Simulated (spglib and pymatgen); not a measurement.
# Dy₆FeBi₂: a form to analyse

A powder of Dy6FeBi2 is hexagonal.

Simulated powder pattern, Co Kα, λ = 1.79026 Å (kinematic, ideal powder, no thermal factors, no anomalous dispersion; the 18 strongest lines at most, above 1 %, up to 2θ = 90°):

```tsv
2θ (°)	I/Imax (%)
24.68	8.1
35.26	100
38.20	59
38.28	59
43.65	31
46.08	33
50.60	21
50.84	6.0
53.08	6.7
59.37	13
65.18	26
69.01	17
69.20	9.6
71.03	23
74.71	21
85.07	9.3
86.84	6.4
87.21	7.6
```

### Question
What lattice and cell parameters give these lines?

### Answer
Centring P, a = 8.3410 Å, b = 8.3410 Å, c = 4.1889 Å, α = 90.00°, β = 90.00°, γ = 120.00°. Lines: 24.68° (0001), 35.26° (1 1 -2 1), 38.20° (2 0 -2 1), 38.28° (2 1 -3 0), 43.65° (3 0 -3 0), 46.08° (2 1 -3 1), 50.60° (0002), 50.84° (2 2 -4 0), 53.08° (3 1 -4 0), 59.37° (3 1 -4 1), 65.18° (2 1 -3 2), 69.01° (3 0 -3 2), 69.20° (4 1 -5 0), 71.03° (3 2 -5 1), 74.71° (4 1 -5 1), 85.07° (1 1 -2 3), 86.84° (2 0 -2 3), 87.21° (4 2 -6 1). The structure behind the pattern has space group P-62m (No. 189); the lines alone need not fix it.

The structure is the DFT-relaxed one (GGA, GGA+U or r2SCAN) of Materials Project entry mp-1205871. By spglib and pymatgen, symprec 0.01 Å.
